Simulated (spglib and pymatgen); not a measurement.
Tb₂HfS₅: one structure

The cell below is in an arbitrary setting: basis, origin, orientation and order of atoms are not standard.

```cif
data_Hf4S20Tb8
_chemical_formula_sum 'Hf4 S20 Tb8'
_space_group_name_H-M_alt 'P 1'
_space_group_IT_number 1
_cell_length_a 7.75369
_cell_length_b 10.61920
_cell_length_c 15.66311
_cell_angle_alpha 87.425
_cell_angle_beta 119.672
_cell_angle_gamma 136.900
loop_
_space_group_symop_operation_xyz
  'x, y, z'
loop_
_atom_site_label
_atom_site_type_symbol
_atom_site_fract_x
_atom_site_fract_y
_atom_site_fract_z
_atom_site_occupancy
Hf1 Hf 0.91682 0.25378 0.98373 1
Hf2 Hf 0.93970 0.26522 0.49517 1
Hf3 Hf 0.58976 0.41528 0.99517 1
Hf4 Hf 0.56688 0.40384 0.48373 1
S1 S 0.56230 0.58751 0.08131 1
S2 S 0.19486 0.40379 0.39759 1
S3 S 0.40246 0.94050 0.28265 1
S4 S 0.94254 0.77738 0.48585 1
S5 S 0.37262 0.08155 0.89759 1
S6 S 0.31172 0.26527 0.58131 1
S7 S 0.54964 0.88448 0.98585 1
S8 S 0.53102 0.68090 0.67081 1
S9 S 0.97556 0.98816 0.30809 1
S10 S 0.74006 0.26527 0.58131 1
S11 S 0.70100 0.35088 0.17081 1
S12 S 0.80558 0.31818 0.80809 1
S13 S 0.10412 0.72856 0.69625 1
S14 S 0.22966 0.35410 0.19625 1
S15 S 0.95694 0.78458 0.99305 1
S16 S 0.94428 0.08155 0.89759 1
S17 S 0.27692 0.31496 0.78265 1
S18 S 0.76652 0.40379 0.39759 1
S19 S 0.56404 0.89168 0.49305 1
S20 S 0.13396 0.58751 0.08131 1
Tb1 Tb 0.08812 0.98867 0.66777 1
Tb2 Tb 0.37484 0.63203 0.81113 1
Tb3 Tb 0.58338 0.98867 0.66777 1
Tb4 Tb 0.87010 0.63203 0.81113 1
Tb5 Tb 0.13174 0.03703 0.16777 1
Tb6 Tb 0.92320 0.68039 0.31113 1
Tb7 Tb 0.63648 0.03703 0.16777 1
Tb8 Tb 0.41846 0.68039 0.31113 1
```

Q: What is the symmetry of this crystal? Give space group, standard cell and sites.

A: Orthorhombic, point group mmm, Pearson symbol oP32; the primitive cell holds 32 atoms. Sites, in one of the equivalent choices of origin:

Space group Pnma (No. 62); a = 11.514 Å, b = 7.754 Å, c = 7.256 Å, α = β = γ = 90.00°

```tsv
atom	site	symmetry	x	y	z
Tb	8d	1	0.1783	0.0024	0.9758
Hf	4c	.m.	0.0057	0.7500	0.4250
S	8d	1	0.0919	0.0358	0.3389
S	4c	.m.	0.3186	0.2500	0.1650
S	4c	.m.	0.0036	0.7500	0.0535
S	4c	.m.	0.2068	0.2500	0.6872
```

Structure: Materials Project mp-1199006, relaxed with DFT. (spglib and pymatgen; tolerance 0.01 Å.)
